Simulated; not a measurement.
The band gap in a series of structures.

Cell A: Si (diamond, Fd-3m), 16 atoms in the cell, the relaxed perfect crystal repeated, atoms not moved again, k-point mesh 5×5×5 on the run's own vectors.

Cell B: a supercell of 16 sites of Si (diamond, Fd-3m) with one empty Si site amid 4 Si; spin state with PBE: run without spin, k-point mesh 5×5×5.
```xyz
15
Lattice="7.7353 0.0000 0.0000 3.8677 6.6990 0.0000 3.8677 2.2330 6.3159" Properties=species:S:1:pos:R:3 pbc="T T T"
Si     1.9153     1.1058     0.7819
Si     1.9321     1.1155     3.1594
Si     3.8677     2.2330     3.9701
Si     5.7997     5.5835     6.3144
Si     3.8677     4.4874     0.7819
Si     3.8677     4.4680     3.1594
Si     5.8016     5.5824     3.9474
Si     7.7353     2.2309     6.3144
Si     5.8200     1.1058     0.7819
Si     5.8033     1.1155     3.1594
Si     7.7353     2.2332     3.9474
Si     9.6709     5.5835     6.3144
Si     7.7353     4.4660     0.7896
Si     7.7353     4.4660     3.1579
Si     9.6690     5.5824     3.9474
```

All numbers come from an electronic-structure code, plane waves with PAW, its PAW set soft_1, cutoff 420 eV, 500 eV for r2SCAN. The structures are at rest with PBE, within the held lattices; other levels are single points on them. Neutral cells; Fermi-Dirac smearing of at most 0.05 eV in the solids, energies taken to zero width. The lattices are those relaxed with PBE, so at other levels the solids can be strained, which adds to the spread. The structures are the rest points that the relaxations reached, not proven lowest. Values are for these cell sizes. A dispersion term ran beside these levels; it doesn't touch the electrons. Gaps are highest filled to lowest empty Kohn-Sham level on the run's k-point mesh, states of defects and surfaces included; edges off the mesh make the true gap smaller, and under 0.08 eV counts as none; a gap is called direct where the least direct separation is within 0.02 eV of it.

Predict the band gap (eV) of each cell with PBE.


| cell | PBE |
|---|---|
| A | 0.62 |
| B | none |

With PBE the value of A exceeds that of B by 0.62 eV.

How do the other levels compare?


```csv
cell,r2SCAN
A,0.80
B,none
```

With r2SCAN the value of A exceeds that of B by 0.8 eV.
